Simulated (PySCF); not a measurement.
Gas-phase reaction: 2 NaI ⇌ 2 Na + I2

Computed with PySCF (xtb for GFN2) and rigid-rotor harmonic-oscillator thermochemistry at 1 bar. Table values come from the NASA 1993 polynomials. After a fit of one offset per element over all species, the range-separated, M06-2X, PBE0/def2-QZVP and CCSD(T)/def2-TZVPP enthalpies, where run, lie to one side of the table for I2 (+16 kJ/mol): a fault of the table's entry, another state or a shared error of the levels is possible; this was not checked at source. † marks an energy on the PBE0/def2-TZVP geometry and frequencies; other levels use their own. CCSD(T) freezes the core. Open shells (unrestricted): Na (multiplicity 2); the rest are closed-shell singlets. GFN2 has no spin-polarisation term. For Na the outer core is correlated in a valence basis, which is rough. I: scalar-relativistic def2 core potential, no spin-orbit coupling. CCSD(T) isn't extrapolated to the basis-set limit; its ΔH°(298 K) is 450.5 kJ in def2-SVP and 447.6 kJ in def2-TZVPP. The harmonic model lacks anharmonicity and excited electronic states, which grow with temperature; levels with a mode under 35 cm⁻¹ are left out. The table's entry may be an old estimate for NaI (not checked at source).

log10 K (1 bar standard state):

| T (K) | table | BLYP/def2-TZVP† | CCSD(T)/def2-SVP† | GFN2-xTB |
|---|---|---|---|---|
| 800 | -26.0 | -23.0 | -25.7 | -32.1 |
| 1200 | -16.0 | -14.0 | -15.8 | -20.1 |
| 1600 | -11.0 | -9.5 | -10.9 | -14.1 |
| 2000 | -8.0 | -6.8 | -7.9 | -10.5 |
| 2500 | -5.6 | -4.6 | -5.5 | -7.6 |
Ten kJ in ΔG° is worth 0.65 decades in K at 800 K and 0.21 at 2500 K.
